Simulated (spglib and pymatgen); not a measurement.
A powder of BaIn₄ is tetragonal.

Simulated powder pattern, Co Kα, λ = 1.79026 Å (kinematic, ideal powder, no thermal factors, no anomalous dispersion; the 18 strongest lines at most, above 1 %, up to 2θ = 90°):

```
2θ (°)  I/Imax (%)
------  ----------
17.06          5.8
29.15          8.5
33.11           53
33.97          100
41.70           69
45.79           33
48.58           27
54.25           27
60.45           23
61.50           11
65.91           22
70.68          6.1
71.18           24
72.80          6.4
79.02           13
81.10          6.2
85.56          7.6
87.57           16
```

### Question
What lattice and cell parameters give these lines?

### Answer
Centring I, a = 5.030 Å, b = 5.030 Å, c = 12.068 Å, α = 90.00°, β = 90.00°, γ = 90.00°. Lines: 17.06° (002), 29.15° (110), 33.11° (103), 33.97° (112), 41.70° (200), 45.79° (114), 48.58° (105), 54.25° (213), 60.45° (220), 61.50° (116), 65.91° (215), 70.68° (303), 71.18° (312), 72.80° (008), 79.02° (314), 81.10° (305), 85.56° (323), 87.57° (208). The structure behind the pattern has space group I4/mmm (No. 139); the lines alone need not fix it.

The structure is the DFT-relaxed one (GGA, GGA+U or r2SCAN) of Materials Project entry mp-22687. Worked out with spglib and pymatgen to 0.01 Å.
